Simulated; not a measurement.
# Bethe-Salpeter calculation for BeTe (F-43m)

Aim: the lowest excitons of BeTe (F-43m), their binding, and the absorption edge.

Calculated with an electronic-structure code; G0W0 and the Bethe-Salpeter equation on PBE, plane waves, PAW.

**1. The structure**

It takes space group F-43m (No. 216, cubic). The conventional cell has a = 5.663 Å, b = 5.663 Å, c = 5.663 Å, α = 90.00°, β = 90.00°, γ = 90.00°. Nearest to Be lie 4 Te at 2.45 Å. Nearest to Te lie 4 Be at 2.45 Å. Farther neighbours and most contacts between anions are not listed.

Coordinates:

```cif
data_structure
_symmetry_space_group_name_H-M 'F-43m'
_symmetry_Int_Tables_number 216
_cell_length_a 5.6629
_cell_length_b 5.6629
_cell_length_c 5.6629
_cell_angle_alpha 90.000
_cell_angle_beta 90.000
_cell_angle_gamma 90.000
_cell_volume 181.60
loop_
_atom_site_label
_atom_site_type_symbol
_atom_site_symmetry_multiplicity
_atom_site_Wyckoff_symbol
_atom_site_fract_x
_atom_site_fract_y
_atom_site_fract_z
_atom_site_occupancy
Be1 Be 4 a 0.00000 0.00000 0.00000 1
Te1 Te 4 c 0.25000 0.25000 0.25000 1
```

The cell and positions are those that the Materials Project relaxed with its own functionals (PBE, PBE+U or r2SCAN), kept fixed. Spin-orbit coupling is left out unless a step names it.

**2. G0W0 for the gap opening**

Now the one-shot GW correction: screening in the RPA, then the self-energy of the levels asked for. This step takes PAW set soft_1 files.

This step: G0W0 on PBE, plane waves, PAW; PAW set soft_1.

Contents of input.yaml:

```yaml
crystal:
  lattice:
    - [0.0, 2.8314587876, 2.8314587876]
    - [2.8314587876, 0.0, 2.8314587876]
    - [2.8314587876, 2.8314587876, 0.0]
  atoms:
    - { symbol: Be, position: [0.0, 0.0, 0.0] }
    - { symbol: Te, position: [0.75, 0.75, 0.75] }
kpoints:
  mp_grid: { grid: [6, 6, 6] }
hamiltonian:
  xc: pbe
  pseudopotentials: { kind: paw, paw: { folder: soft_1 } }
scf:
  occupations: { method: fixed }
gw:
  n_empty_bands: 291
  ecut_chi: 200.0
  qp_bands: [v2, c2]
  qp_kpoints: band_edges
  screening: { model: contour_deformation }
```

Command:

```
dft run input.yaml --threads 3 --pin off --max-ram 92160MiB --backend cuda --events-out ev --progress --plain --runs-dir out --devices 1 --max-vram 13GiB
```

Numbers of over 12 decimals in the logs are rounded to 6 here.

Log:

```text
GPUs: using 1 of 1 available (devices: 1).
Engine: dft, x86_64-unknown-linux-gnu
Pseudopotentials: kind: paw
Pseudopotential: Be, paw, valence charge 2, recommended cutoff 420 eV (normal), soft_1/Be.paw
Pseudopotential: Te, paw, valence charge 16, recommended cutoff 420 eV (normal), soft_1/Te.paw
Functional definition: PBE
  parameter kappa = 0.804
  parameter beta = 0.066725
  exchange = pbe_x(kappa = kappa, mu = beta*pi^2/3)
  correlation = pbe_c(beta = beta)
device memory: the entry about to start is reckoned to put 0.5 GiB on a device that reports 47.1 GiB free (of which the cap on the GPU budget leaves the run 13.0 GiB)
GPU FFT provider: cuFFT
GPU libraries: cuBLAS 13.8.2, cuFFT 12.4.0, cuSOLVER 12.3.4
Crystal: 2 atoms, lattice volume = 45.401 Å³
Basis set: ecut = 420 eV, 893 PW (Γ)
Bands: 13, of which v1, the nominal top of the filled ones, is band 9 counted from 1 (8 counted from 0)
Symmetry: 24 space group operations
Space group: F-43m (ITA 216), of the structure as read, at distance tolerance 3.6e-5 Å
k-points: 16 of 216 (time reversal used)
Non-local potential: Be, projectors of the file, l = 0: 2, l = 1: 2, l = 2: 1
Non-local potential: Te, projectors of the file, l = 0: 2, l = 1: 2, l = 2: 2, l = 3: 1
PAW form: soft (Blöchl's): semilocal exchange-correlation on the pseudo side does not see the compensation charge
PAW one-centre angular grid: Be, 110 points (default); XC on 64 Gauss nodes
PAW one-centre angular grid: Te, 590 points (default); XC on 64 Gauss nodes
Initial density: superposition of atomic densities (chi_scale 0.1, normalization cell, long waves kept (reshape's long-wave potential 0.00 eV rms))
[...]
gw.qp_kpoints: band_edges: 7 of 16 stored k-points solved, in 1 pass; an edge of the gap read off the rows below is read off those points alone
    valence top: of the k-points left out ik 8 came nearest to being solved in a further pass, in band 9 (counted from 1, as in the quasiparticle table): it holds the edge there only if its correction is more favourable than any solved in that band by at least 0.504 eV; those differ by 0.088 eV
    conduction bottom: of the k-points left out ik 10 came nearest to being solved in a further pass, in band 10 (counted from 1, as in the quasiparticle table): it holds the edge there only if its correction is more favourable than any solved in that band by at least 0.558 eV; those differ by 0.236 eV
    ik  band        ε_KS         Σx   Σc(E_QP)       V_xc       Z   E_QP_lin       E_QP  E_QP is
     0     8      7.1777   -16.0591     0.8420   -14.3535  0.7906     6.3074     6.3141  root
     0     9      7.1777   -16.0591     0.8420   -14.3535  0.7906     6.3074     6.3141  root
     0    10     10.8172    -6.2217    -4.2087   -10.6917  0.7822    11.0793    11.0785  root
     0    11     10.8172    -6.2217    -4.2087   -10.6917  0.7822    11.0793    11.0785  root
     1     8      6.8108   -15.7542     0.9404   -13.9504  0.7875     5.9403     5.9474  root
     1     9      6.8108   -15.7542     0.9404   -13.9504  0.7875     5.9403     5.9474  root
     1    10     10.6225    -7.0894    -4.2793   -11.5779  0.7863    10.8322    10.8317  root
     1    11     11.3488    -6.3976    -4.3735   -11.0336  0.7784    11.6121    11.6112  root
[...]
12     8      4.5989   -15.2930     1.8387   -12.5032  0.7641     3.6336     3.6478  root
    12     9      4.5989   -15.2930     1.8387   -12.5032  0.7641     3.6336     3.6478  root
    12    10      9.2029    -5.5033    -3.7920    -9.3204  0.8033     9.2279     9.2279  root
    12    11      9.8793    -6.3691    -3.8327   -10.2666  0.7946     9.9441     9.9440  root
[key lines of the parts left out:]
SCF converged after 6 iterations
Free energy (F): -7073.534513 eV
Fermi energy:    7.177692 eV
```

It took 35 s on 1 × NVIDIA H100 80GB HBM3 (shared by 6 runs) with 3 threads of AMD EPYC 7R13 (Zen 3), shared host; peak memory 1.3 GiB; 53 s of CPU time.

Numbers from this step:

```
bands summed                                 : 300
RPA ε∞ on this mesh (eigenvalues)            : 7.331, 7.331, 7.331
plane waves in the screening matrix          : 283
q-points in the mesh                         : 216
G0W0 gap on the mesh                         : 2.914 eV
k of the valence top                         : 0, 0, 0
k of the conduction bottom                   : 0, -0.5, -0.5
starting gap on the mesh                     : 2.025 eV
Z at the valence top                         : 0.7906
Z at the conduction bottom                   : 0.8033
least direct G0W0 gap on the computed points : 4.764 eV
```

The gap on the mesh goes from 2.03 eV to 2.91 eV, a correction of +0.89 eV. Between the two edge states, bare exchange in place of the xc potential would open the gap by 5.52 eV, and correlation takes back 4.63 eV.

The least gap on the mesh changes by +0.889 eV and the levels at the start's least direct gap part by 1.125 eV; the latter is taken as a rigid shift (scissors) of the empty bands in the next step.

**3. The Bethe-Salpeter equation**

Optical absorption needs the electron-hole interaction, solved here in a basis of vertical transitions on the mesh. The screening is rebuilt for this mesh, statically, with 73 empty bands and 150 eV, which need not match the G0W0 run that gave the shift.

This step: Bethe-Salpeter equation with static RPA screening on PBE, plane waves, PAW; PAW set soft_1.

input.yaml, the sections that differ from step 2:

```yaml
gw:
  n_empty_bands: 73
  ecut_chi: 150
  qp_bands: [v1, c1]
  qp_kpoints: []
  bse:
    transition_bands: [v3, c4]
    qp_source: scissors
    spin: both
    broadening: 0.15
    e_max: 11
    de: 0.1
    n_excitons: 12
    scissors: 1.125
# crystal, kpoints, hamiltonian, scf: as in step 2
```

Log:

```text
GPUs: using 1 of 1 available (devices: 1).
[...]
GPU FFT provider: cuFFT
GPU libraries: cuBLAS 13.8.2, cuFFT 12.4.0, cuSOLVER 12.3.4
Crystal: 2 atoms, lattice volume = 45.401 Å³
Basis set: ecut = 420 eV, 893 PW (Γ)
Bands: 13, of which v1, the nominal top of the filled ones, is band 9 counted from 1 (8 counted from 0)
[... 1 set-up line left out ...]
[...]
k-points: 16 of 216 (time reversal used)
[...]
GPU buffer pool allocated for 19683 grid points (all kernels)
[...]
SCF iter   1: F=—  HF=-7073.656853 eV  |F-HF|=—  |Δ(HF+E_count)|=         —  Δρ=3.03e-2  dr2=4.92e-1  ethr=3.10e-3  ⟨swp⟩=4.8  Hψ=1138  notcnv=0  defer=23
[...]
SCF iter   6: F=-7073.534513 eV  HF=-7073.534513 eV  |F-HF|=4.99e-8  |Δ(HF+E_count)|=   2.77e-6  Δρ=9.62e-6  dr2=2.67e-8  ethr=5.56e-10  ⟨swp⟩=5.4  Hψ=1085  notcnv=0
SCF 1 converged in 6 iterations: F = -7073.534513 eV  dr2 = 2.67e-8
[...]
NSCF: frozen V_eff on 16 k-points, pencils in batches of 32, up to order 52
[...]
NSCF: frozen V_eff on 16 k-points
G₀W₀ screening: q 1/16
[... further progress lines ...]
BSE kernel: spin channel 1/2
BSE solve: spin channel 1/2
BSE kernel: spin channel 2/2
BSE solve: spin channel 2/2
[...]
SCF converged after 6 iterations
Free energy (F): -7073.534513 eV
[...]
Internal energy: -7073.534513 eV  (E = F + TS)
E sigma→0 (E₀):  -7073.534513 eV
Fermi energy:    7.177692 eV
[...]
--- Band table (eV; the first three rows and the last of 16) ---
  k-point 0: bands = [... 5 lower, -5.0127, 7.1777, 7.1777, 7.1777, 10.8172, 10.8172, 10.8172, 10.8819]
  k-point 1: bands = [... 5 lower, -4.7606, 5.2206, 6.8108, 6.8108, 10.6225, 11.3488, 11.3488, 12.8718]
  k-point 2: bands = [... 5 lower, -4.1333, 2.8086, 6.2830, 6.2830, 10.3327, 11.8145, 11.8145, 14.9293]
  k-point 15: bands = [... 5 lower, -3.2140, 2.4830, 3.8767, 4.1745, 10.9132, 11.4704, 14.4808, 14.7694]
--- G₀W₀: static screening alone, 216 q-points, 73 empty bands' worth ---
[...]
no quasiparticle row is asked (gw.qp_kpoints: []): no self-energy is formed
--- BSE, the full Hamiltonian: transition bands 7..13 (1-based), QP source scissors Δ = 1.1250 eV, η = 0.1500 eV ---
  direct gap over the transition bands E_g = 4.7645 eV
  independent-particle ε₂ (isotropic): the first peak in photon energy that reaches 0.5 of the largest value on the photon grid stands at 6.0000 eV
  singlet: D = 2592 transitions (at most N_k N_v N_c = 216·3·4), matrices of 4.50 MB by symmetry, their asymmetry as assembled 2.62e-13
    solver: dense (2592 poles)
    ε₂ (isotropic): the first peak in photon energy that reaches 0.5 of the largest value on the photon grid stands at 4.6000 eV
    lowest excitons Ω (binding E_g − Ω): Ω1 = 4.5094 eV (0.2551 eV) Ω2 = 4.5094 eV (0.2551 eV) Ω3 = 4.5094 eV (0.2551 eV)
  triplet (exchange-off; dark — its exciton energies are the physical product): D = 2592 transitions (at most N_k N_v N_c = 216·3·4), matrices of 4.50 MB by symmetry, their asymmetry as assembled 2.63e-13
    solver: dense (2592 poles)
[...]
```

It took 13 s on 1 × NVIDIA H100 80GB HBM3 (shared by 6 runs) with 3 threads; peak memory 1.2 GiB.

bse_excitons_triplet.tsv:

```text
# bse excitons: channel = triplet (dark — its exciton energies are the physical product), n_excitons = 12 (ranked ascending in energy_ev)
# transition_bands = [7, 13] (1-based inclusive; [v3, c4]), kernel dimension D = 2592 (at most N_k N_v N_c = 216 x 3 x 4), memory of the matrices that symmetry leaves = 4499712 bytes
# qp_source = scissors, shift_ev = 1.125000
# broadening_ev = 0.150000
# hamiltonian = full (excitation and de-excitation coupled)
# exchange_cutoff = none
# solver = dense
# direct_gap_ev = 4.764459
# matrix_asymmetry = 2.625986e-13
# rank	energy_ev	weight_ang2	binding_ev
1	4.457820	5.564355e1	0.306639
2	4.457820	5.564355e1	0.306639
3	4.457820	5.564355e1	0.306639
4	4.489977	0.000000e0	0.274482
5	4.489977	0.000000e0	0.274482
6	4.489977	0.000000e0	0.274482
7	4.507700	0.000000e0	0.256759
8	4.507700	0.000000e0	0.256759
9	4.514645	0.000000e0	0.249814
10	4.556405	3.396307e0	0.208054
11	4.556405	3.396307e0	0.208054
12	4.556405	3.396307e0	0.208054
```

Numbers from this step:

* RPA ε∞ on this mesh (eigenvalues): 7.330, 7.330, 7.330
* lowest singlet exciton: 4.509 eV
* binding of the lowest state below the direct gap: 0.2551 eV
* first strong exciton (over a fiftieth of the strongest listed): 4.517 eV
* direct gap of the transition levels: 4.764 eV
* transitions in the window: 2592
* lowest triplet exciton: 4.458 eV
* triplet binding: 0.3066 eV

The binding is 0.98 times the screened Coulomb term of one mesh cell (0.26 eV), so it is not shown settled.

The lowest singlet stands at 4.509 eV, 0.255 eV under the least direct gap on its mesh.

Singlet. Lines of the exciton spectrum (strongest = 100):

| position (eV) | lines merged | label | weight, relative |
| --- | --- | --- | --- |
| 4.509 | 3 | binding 0.255 eV | 0.0 |
| 4.517 | 3 | binding 0.247 eV | 100 |
| 4.525 | 2 | binding 0.239 eV | 0.0 |
| 4.545 | 1 | binding 0.219 eV | 0.0 |
| 4.575 | 3 | binding 0.189 eV | 27 |

Labels count from the least direct gap. A state built on deeper or higher bands can be bound though it lies near or above that gap.

The ε₂ has structure finer than the step of the table below, so its rows give means over 0.5 eV, whole bins alone (the curve runs from 0 to 11 eV). Peaks (eV: height): BSE xx=yy=zz 4.60: 26.5, 5.30: 27.7, 7.80: 6.93; no interaction, no local fields xx=yy=zz 6.00: 36.9, 8.30: 10.6.

Lorentzian half-width 0.15 eV; transition window only. Limits: finite bands, cutoff and mesh; no spin-orbit coupling; exciton not shown settled in the k mesh. ε₂ against photon energy; means over each step:

| photon energy (eV) | BSE xx=yy=zz | no interaction, no local fields xx=yy=zz |
| --- | --- | --- |
| 0.5 | 0.0351 | 0.0240 |
| 1.0 | 0.0745 | 0.0503 |
| 1.5 | 0.124 | 0.0817 |
| 2.0 | 0.195 | 0.123 |
| 2.5 | 0.308 | 0.181 |
| 3.0 | 0.520 | 0.275 |
| 3.5 | 1.03 | 0.448 |
| 4.0 | 3.33 | 0.873 |
| 4.5 | 19.9 | 3.24 |
| 5.0 | 20.9 | 12.2 |
| 5.5 | 24.3 | 15.7 |
| 6.0 | 8.03 | 28.5 |
| 6.5 | 5.67 | 10.7 |
| 7.0 | 3.81 | 7.31 |
| 7.5 | 4.89 | 6.06 |
| 8.0 | 5.93 | 8.28 |
| 8.5 | 3.32 | 8.66 |
| 9.0 | 1.66 | 4.63 |
| 9.5 | 0.819 | 1.73 |
| 10.0 | 0.703 | 0.937 |
| 10.5 | 0.589 | 1.09 |

Lorentzian half-width 0.15 eV; transition window only. The ε₁ by photon energy:

| photon energy (eV) | BSE xx=yy=zz | no interaction, no local fields xx=yy=zz |
| --- | --- | --- |
| 0.0 | 7.35 | 6.82 |
| 0.5 | 7.41 | 6.86 |
| 1.0 | 7.59 | 6.98 |
| 1.5 | 7.91 | 7.20 |
| 2.0 | 8.43 | 7.53 |
| 2.5 | 9.24 | 8.03 |
| 3.0 | 10.5 | 8.76 |
| 3.5 | 12.8 | 9.90 |
| 4.0 | 18.0 | 11.9 |
| 4.5 | 23.2 | 16.2 |
| 5.0 | 2.08 | 16.1 |
| 5.5 | -5.08 | 16.7 |
| 6.0 | -11.0 | 3.98 |
| 6.5 | -5.02 | -7.16 |
| 7.0 | -3.43 | -5.29 |
| 7.5 | -1.60 | -1.28 |
| 8.0 | -4.00 | 0.0271 |
| 8.5 | -4.96 | -6.73 |
| 9.0 | -4.12 | -6.16 |
| 9.5 | -2.97 | -5.45 |
| 10.0 | -2.01 | -3.62 |
| 10.5 | -1.92 | -2.87 |
| 11.0 | -1.22 | -2.24 |

**4. What came out**

- direct gap of the transition levels: 4.764 eV
- lowest singlet exciton: 4.509 eV (not shown settled in the k mesh)
- binding of the lowest state below the direct gap: 0.255 eV (not shown settled in the k mesh)
- first strong exciton (over a fiftieth of the strongest listed): 4.517 eV (not shown settled in the k mesh)
- lowest triplet exciton: 4.458 eV (not shown settled in the k mesh)
- BSE settings: 6×6×6 mesh, bands v3 to c4, scissors 1.125 eV, screening to 150 eV, broadening 0.15 eV
- known limits: not at the basis limit; no spin-orbit coupling

The lowest singlet lies at 4.509 eV, 0.255 eV below the direct gap of 4.764 eV; it is dark (under 2 % of the strongest listed), and the first strong state is at 4.517 eV. The lowest triplet lies 52 meV below the lowest singlet, which need not be its partner. Averaged over the axes and within the window, the tallest peak of ε₂ lies at 6.0 eV without the electron-hole interaction and at 5.3 eV with it (not always the same feature), and its height goes from 37 to 28; the share of the area under ε₂ that lies below the direct gap goes from 5 % (broadening alone) to 24 %. One cell of this mesh carries a screened Coulomb term of about 0.26 eV (Madelung constant of a cube times e² over ε∞ and the supercell's size), and the binding is 0.98 times that, so much of it may be the mesh's own, and it is not shown settled. A rigid shift treats all transitions alike. In the G0W0 table the openings from the upper filled bands to the empty bands at the same k run from +0.98 to +1.13 eV (median +1.06), where the shift is +1.12 eV, so peaks stand off by such differences. Screening is static and electronic alone, with no phonons, and the spectrum holds only transitions inside the band window. The many-body steps are scalar-relativistic: spin-orbit coupling is not in them.

[Paths, hosts, dates, memory and timing lines, banners, echoed tables and standing remarks are left out of the program output.]

[Logs are printed without paths, hosts, clocks, repeated set-up lines and the standing remarks that a program may print on its own settings, such as how far it seeks lower states.]

[Runs of the session that timed out or met a known fault of the program may be left out.]

[Cells called generated may have been cut or substituted from an entry of the Crystallography Open Database or the Materials Project.]

[Hosts, paths, dates, database ids (printed as entryN), source tags and the programs' standing remarks are cut or masked in the printed files.]
